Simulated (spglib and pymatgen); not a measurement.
Simulated powder pattern, Cu Kα1, λ = 1.54056 Å (kinematic, ideal powder, no thermal factors, no anomalous dispersion; the 14 strongest lines at most, above 1 %, up to 2θ = 90°):

| 2θ (°) | I/Imax (%) |
|---|---|
| 24.04 | 9.6 |
| 34.25 | 12 |
| 38.44 | 20 |
| 42.28 | 16 |
| 44.98 | 100 |
| 49.22 | 15 |
| 51.64 | 37 |
| 52.42 | 16 |
| 58.46 | 6.1 |
| 74.75 | 5.5 |
| 77.31 | 17 |
| 79.22 | 11 |
| 82.36 | 9.0 |
| 84.24 | 9.1 |

Question: Which structure gives this pattern?
A) Sm(CoB)4, P4₂/n, origin choice 1 (No. 86), a = b = 6.9748 Å, c = 3.7722 Å, α = β = γ = 90.00°
B) Tb(CoB)4, P4₂/nmc, origin choice 1 (No. 137), a = b = 5.0004 Å, c = 6.9782 Å, α = β = γ = 90.00°
C) Y(CoB)4, P4₂/nmc, origin choice 1 (No. 137), a = b = 4.9989 Å, c = 6.9797 Å, α = β = γ = 90.00°
D) Al3(Co10B3)2, Fm-3m (No. 225), a = b = c = 10.4635 Å, α = β = γ = 90.00°

Answer: D, Al3(Co10B3)2, Fm-3m (No. 225), a = b = c = 10.4635 Å, α = β = γ = 90.00°

Other candidates: Y(CoB)4, DFT-relaxed, Materials Project mp-1105964; Tb(CoB)4, DFT-relaxed, Materials Project mp-1106036; Sm(CoB)4, DFT-relaxed, Materials Project mp-1105839.

The structure is the DFT-relaxed one (GGA, GGA+U or r2SCAN) of Materials Project entry mp-505537. (spglib and pymatgen; tolerance 0.01 Å.)
